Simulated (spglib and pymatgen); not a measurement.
## TiGeOs in Ima2

Space group Ima2 (No. 46); a = 7.2263 Å, b = 11.3516 Å, c = 6.5830 Å, α = β = γ = 90.00°

```json
[
 {"atom": "Ti", "site": "4b", "symmetry": "m..", "x": "0.2500", "y": "0.7287", "z": "0.0119"},
 {"atom": "Ti", "site": "4b", "symmetry": "m..", "x": "0.7500", "y": "0.0008", "z": "0.1669"},
 {"atom": "Ti", "site": "4b", "symmetry": "m..", "x": "0.2500", "y": "0.3051", "z": "0.0471"},
 {"atom": "Ge", "site": "4b", "symmetry": "m..", "x": "0.2500", "y": "0.5382", "z": "0.2564"},
 {"atom": "Ge", "site": "8c", "symmetry": "1", "x": "0.0063", "y": "0.1671", "z": "0.2463"},
 {"atom": "Os", "site": "4a", "symmetry": "..2", "x": "0.0000", "y": "0.0000", "z": "0.4964"},
 {"atom": "Os", "site": "8c", "symmetry": "1", "x": "0.0411", "y": "0.3735", "z": "0.3746"}
]
```

### Question
Generate every atomic position in the conventional cell.

### Answer
36 atoms, in fractional coordinates:

```
atom       x       y       z
----  ------  ------  ------
Ti    0.2500  0.7287  0.0119
Ti    0.2500  0.7713  0.5119
Ti    0.7500  0.2287  0.5119
Ti    0.7500  0.2713  0.0119
Ti    0.2500  0.5008  0.6669
Ti    0.2500  0.9992  0.1669
Ti    0.7500  0.0008  0.1669
Ti    0.7500  0.4992  0.6669
Ti    0.2500  0.1949  0.5471
Ti    0.2500  0.3051  0.0471
Ti    0.7500  0.6949  0.0471
Ti    0.7500  0.8051  0.5471
Ge    0.2500  0.5382  0.2564
Ge    0.2500  0.9618  0.7564
Ge    0.7500  0.0382  0.7564
Ge    0.7500  0.4618  0.2564
Ge    0.0063  0.1671  0.2463
Ge    0.0063  0.3329  0.7463
Ge    0.4937  0.1671  0.2463
Ge    0.4937  0.3329  0.7463
Ge    0.5063  0.6671  0.7463
Ge    0.5063  0.8329  0.2463
Ge    0.9937  0.6671  0.7463
Ge    0.9937  0.8329  0.2463
Os    0.0000  0.0000  0.4964
Os    0.0000  0.5000  0.9964
Os    0.5000  0.0000  0.4964
Os    0.5000  0.5000  0.9964
Os    0.0411  0.1265  0.8746
Os    0.0411  0.3735  0.3746
Os    0.4589  0.1265  0.8746
Os    0.4589  0.3735  0.3746
Os    0.5411  0.6265  0.3746
Os    0.5411  0.8735  0.8746
Os    0.9589  0.6265  0.3746
Os    0.9589  0.8735  0.8746
```

The structure is the DFT-relaxed one (GGA, GGA+U or r2SCAN) of Materials Project entry mp-1208195. By spglib and pymatgen, symprec 0.01 Å.
